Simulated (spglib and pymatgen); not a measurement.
Space group I-4m2 (No. 119); a = b = 4.0090 Å, c = 27.0143 Å, α = β = γ = 90.00°

| atom | site | symmetry | x | y | z |
|---|---|---|---|---|---|
| Ca | 4e | 2mm. | 0.0000 | 0.0000 | 0.3339 |
| Al | 2b | -4m2 | 0.0000 | 0.0000 | 0.5000 |
| P | 4e | 2mm. | 0.0000 | 0.0000 | 0.1218 |
| P | 2d | -4m2 | 0.5000 | 0.0000 | 0.2500 |
| Pt | 4f | 2mm. | 0.5000 | 0.0000 | 0.0711 |
| Pt | 4f | 2mm. | 0.0000 | 0.5000 | 0.0730 |
| Pt | 4e | 2mm. | 0.0000 | 0.0000 | 0.2063 |
| Pt | 2a | -4m2 | 0.0000 | 0.0000 | 0.0000 |

All Ca atoms are moved by 0.15 Å along [010], the rest is kept.

### Question
What space group results, and how do the sites split?

### Answer
Monoclinic, point group m (order 2, from 8), Pearson symbol mS26. Geometry alone; nothing is said of energy. Sites in one of the equivalent settings:

Space group Cm (No. 8); a = 27.310 Å, b = c = 4.009 Å, α = γ = 90.00°, β = 98.44°

```tsv
atom	site	symmetry	x	y	z
Ca	2a	m	0.3339	0.0000	0.3713
Ca	2a	m	0.1661	0.5000	0.7035
Al	2a	m	0.0000	0.5000	0.5000
P	2a	m	0.1218	0.0000	0.1218
P	2a	m	0.8782	0.0000	0.8782
P	2a	m	0.7500	0.5000	0.7500
Pt	2a	m	0.5711	0.5000	0.5711
Pt	2a	m	0.9289	0.5000	0.9289
Pt	2a	m	0.0730	0.5000	0.0730
Pt	2a	m	0.4270	0.5000	0.4270
Pt	2a	m	0.2063	0.0000	0.2063
Pt	2a	m	0.7937	0.0000	0.7937
Pt	2a	m	0.0000	0.0000	0.0000
```

Coordinates from mp-1227376 of the Materials Project (computed, not measured). Analysis: spglib and pymatgen, 0.01 Å.
